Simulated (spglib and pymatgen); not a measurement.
Simulated powder pattern, Cu Kα1, λ = 1.54056 Å (kinematic, ideal powder, no thermal factors, no anomalous dispersion; the 14 strongest lines at most, above 1 %, up to 2θ = 90°):

```tsv
2θ (°)	I/Imax (%)
10.25	12
23.86	22
26.54	17
29.85	25
29.92	100
31.08	11
31.28	30
38.10	22
43.78	17
44.11	12
44.68	11
51.00	21
54.83	19
57.88	14
```

Q: To which candidate does the pattern belong?
A) NaIO3, Pnma (No. 62), a = 6.3727 Å, b = 8.0074 Å, c = 5.7129 Å, α = β = γ = 90.00°
B) AgIO3, Pbca (No. 61), a = 5.7148 Å, b = 5.9819 Å, c = 17.2487 Å, α = β = γ = 90.00°
C) Cr(AgO2)2, Pnma (No. 62), a = 10.2483 Å, b = 7.0302 Å, c = 5.6940 Å, α = β = γ = 90.00°
D) Ag2PdO2, Immm (No. 71), a = 3.0573 Å, b = 4.5961 Å, c = 10.2113 Å, α = β = γ = 90.00°

A: B, AgIO3, Pbca (No. 61), a = 5.7148 Å, b = 5.9819 Å, c = 17.2487 Å, α = β = γ = 90.00°

Other candidates: Ag2PdO2, DFT-relaxed, Materials Project mp-5495; NaIO3, DFT-relaxed, Materials Project mp-22989; Cr(AgO2)2, DFT-relaxed, Materials Project mp-542882.

Structure: Materials Project mp-1202188, relaxed with DFT. Worked out with spglib and pymatgen to 0.01 Å.
